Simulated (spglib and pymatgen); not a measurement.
**Ca4As2O structure problem**

Space group I4/mmm (No. 139); a = 4.5461 Å, b = 4.5461 Å, c = 15.4064 Å, α = 90.00°, β = 90.00°, γ = 90.00°

```json
[
 {"atom": "Ca", "site": "4e", "symmetry": "4mm", "x": "0.0000", "y": "0.0000", "z": "0.3286"},
 {"atom": "Ca", "site": "4c", "symmetry": "mmm.", "x": "0.0000", "y": "0.5000", "z": "0.0000"},
 {"atom": "As", "site": "4e", "symmetry": "4mm", "x": "0.0000", "y": "0.0000", "z": "0.1369"},
 {"atom": "O", "site": "2b", "symmetry": "4/mmm", "x": "0.0000", "y": "0.0000", "z": "0.5000"}
]
```

### Question
Treat the ions as point charges Ca +2, As -3, O -2: what are the Madelung potentials and the lattice sum per formula unit?

### Answer
Ewald energy -163.25 eV per Ca4As2O (-15751 kJ/mol). Potentials: Ca (4e) -16.94 V, Ca (4c) -17.30 V, As (4e) 23.33 V, O (2b) 24.78 V (zero of potential: the cell average). This is the point-charge term alone, without repulsion, polarisation or covalency.

The structure is the DFT-relaxed one (GGA, GGA+U or r2SCAN) of Materials Project entry mp-8789. Worked out with spglib and pymatgen to 0.01 Å.
